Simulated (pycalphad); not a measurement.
CALPHAD calculation (pycalphad, COST 507 light-alloy database (1999)), 1 atm. The data set is of 1999 and partly superseded. Kinetics are ignored, which matters at the lower temperatures.

Molar enthalpy of Cu-0.2899Al (wt.%) in equilibrium (SER reference):

```tsv
T (K)	H (kJ/mol)	phases
1500	46.34	LIQUID
1450	44.77	LIQUID
1400	43.20	LIQUID
1350	28.47	FCC_A1
1300	26.98	FCC_A1
1250	25.51	FCC_A1
1200	24.03	FCC_A1
1150	22.57	FCC_A1
1100	21.12	FCC_A1
1050	19.68	FCC_A1
1000	18.24	FCC_A1
950	16.82	FCC_A1
900	15.41	FCC_A1
850	14.00	FCC_A1
800	12.61	FCC_A1
750	11.23	FCC_A1
700	9.86	FCC_A1
650	8.51	FCC_A1
600	7.16	FCC_A1
550	5.83	FCC_A1
500	4.52	FCC_A1
```

Cooling from 1400 K to 1350 K, across the freezing range, releases 14.7 kJ/mol, or 233 J/g. The slope is 31 J/(mol K) in the liquid and 30 J/(mol K) just below the solidus, where it includes any heat of precipitation. Liquidus 1358 K, solidus 1358 K. Changes were sought between steps of 50 K, so a narrower field can be missed.

FCC_A1 is fcc.
